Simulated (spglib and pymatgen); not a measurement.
## Nd(SiPt)2 structure problem

```cif
data_Nd2Pt4Si4
_chemical_formula_sum 'Nd2 Si4 Pt4'
_space_group_name_H-M_alt 'P4/nmm :1'
_space_group_IT_number 129
_space_group_name_Hall 'P 4ab 2ab -1ab'
_cell_length_a 4.25573
_cell_length_b 4.25573
_cell_length_c 9.83459
_cell_angle_alpha 90.000
_cell_angle_beta 90.000
_cell_angle_gamma 90.000
loop_
_space_group_symop_operation_xyz
  'x, y, z'
  '-y+1/2, x+1/2, z'
  '-x, -y, z'
  'y+1/2, -x+1/2, z'
  'x+1/2, -y+1/2, -z'
  '-y, -x, -z'
  '-x+1/2, y+1/2, -z'
  'y, x, -z'
  '-x+1/2, -y+1/2, -z'
  'y, -x, -z'
  'x+1/2, y+1/2, -z'
  '-y, x, -z'
  '-x, y, z'
  'y+1/2, x+1/2, z'
  'x, -y, z'
  '-y+1/2, -x+1/2, z'
loop_
_atom_site_label
_atom_site_type_symbol
_atom_site_symmetry_multiplicity
_atom_site_Wyckoff_symbol
_atom_site_fract_x
_atom_site_fract_y
_atom_site_fract_z
_atom_site_occupancy
Nd1 Nd 2 c 0.00000 0.50000 0.25589 1
Si1 Si 2 b 0.50000 0.50000 0.50000 1
Si2 Si 2 c 0.50000 0.00000 0.13063 1
Pt1 Pt 2 a 0.00000 0.00000 0.00000 1
Pt2 Pt 2 c 0.50000 0.00000 0.37873 1
```

Task: List the strongest reflections for Cu Kα radiation (λ = 1.54184 Å).

Result: Simulated powder pattern, Cu Kα, λ = 1.54184 Å (kinematic, ideal powder, no thermal factors, no anomalous dispersion; the 30 strongest lines at most, above 1 %, up to 2θ = 90°):

```json
[
 {"2θ (°)": "8.99", "I/Imax (%)": "6.0", "hkl": "(001)"},
 {"2θ (°)": "18.04", "I/Imax (%)": "7.6", "hkl": "(002)"},
 {"2θ (°)": "27.20", "I/Imax (%)": "30", "hkl": "(003)"},
 {"2θ (°)": "27.72", "I/Imax (%)": "33", "hkl": "(102)"},
 {"2θ (°)": "29.69", "I/Imax (%)": "12", "hkl": "(110)"},
 {"2θ (°)": "31.08", "I/Imax (%)": "90", "hkl": "(111)"},
 {"2θ (°)": "34.54", "I/Imax (%)": "76", "hkl": "(103)"},
 {"2θ (°)": "34.96", "I/Imax (%)": "100", "hkl": "(112)"},
 {"2θ (°)": "42.48", "I/Imax (%)": "79", "hkl": "(200)"},
 {"2θ (°)": "46.15", "I/Imax (%)": "7.0", "hkl": "(005)"},
 {"2θ (°)": "47.77", "I/Imax (%)": "30", "hkl": "(114)"},
 {"2θ (°)": "51.16", "I/Imax (%)": "21", "hkl": "(105)"},
 {"2θ (°)": "51.18", "I/Imax (%)": "22", "hkl": "(203)"},
 {"2θ (°)": "51.49", "I/Imax (%)": "13", "hkl": "(212)"},
 {"2θ (°)": "55.86", "I/Imax (%)": "38", "hkl": "(213)"},
 {"2θ (°)": "60.53", "I/Imax (%)": "6.3", "hkl": "(106)"},
 {"2θ (°)": "61.64", "I/Imax (%)": "26", "hkl": "(220)"},
 {"2θ (°)": "64.52", "I/Imax (%)": "11", "hkl": "(205)"},
 {"2θ (°)": "64.77", "I/Imax (%)": "19", "hkl": "(116)"},
 {"2θ (°)": "68.62", "I/Imax (%)": "18", "hkl": "(215)"},
 {"2θ (°)": "68.63", "I/Imax (%)": "9.5", "hkl": "(223)"},
 {"2θ (°)": "70.65", "I/Imax (%)": "18", "hkl": "(311)"},
 {"2θ (°)": "72.62", "I/Imax (%)": "8.8", "hkl": "(303)"},
 {"2θ (°)": "72.87", "I/Imax (%)": "24", "hkl": "(312)"},
 {"2θ (°)": "76.74", "I/Imax (%)": "6.5", "hkl": "(216)"},
 {"2θ (°)": "77.67", "I/Imax (%)": "6.6", "hkl": "(008)"},
 {"2θ (°)": "80.34", "I/Imax (%)": "5.9", "hkl": "(225)"},
 {"2θ (°)": "81.54", "I/Imax (%)": "14", "hkl": "(314)"},
 {"2θ (°)": "84.14", "I/Imax (%)": "5.2", "hkl": "(305)"},
 {"2θ (°)": "87.92", "I/Imax (%)": "11", "hkl": "(323)"}
]
```

Coordinates from mp-1084815 of the Materials Project (computed, not measured). Analysis: spglib and pymatgen, 0.01 Å.
